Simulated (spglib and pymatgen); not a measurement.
Film: Ce2Te5, Cmcm (No. 63), a = 4.4173 Å, b = 43.4124 Å, c = 4.4175 Å, α = β = γ = 90.00°.

Substrate: AlN, P6₃mc (No. 186), a = b = 3.1286 Å, c = 5.0170 Å, α = β = 90.00°, γ = 120.00°; face (100).

Q: How well do low-index faces of Ce2Te5 match AlN (100)? Give a small common cell within about 3 % in length and 1 % in angle.

A: Several could match; the one computed here: lattice matching after Zur and McGill, cells up to 250 Å², about 3 % in length and 1 % in angle, strain as put on the film; geometry alone, chemistry at the interface ignored.

```csv
film face,film meshes,substrate meshes,area (Å²),side 1 (Å),side 2 (Å),angle (°),strain 1 (%),strain 2 (%)
(100),none,–,–,–,–,–,–,–
(010),8,10,157.0,6.26,25.08,90.0,+0.2,+0.4
(001),none,–,–,–,–,–,–,–
(110),none,–,–,–,–,–,–,–
```

AlN: Coordinates from mp-661 of the Materials Project (computed, not measured).

Structure: Materials Project mp-1104233, relaxed with DFT. (spglib and pymatgen; tolerance 0.01 Å.)
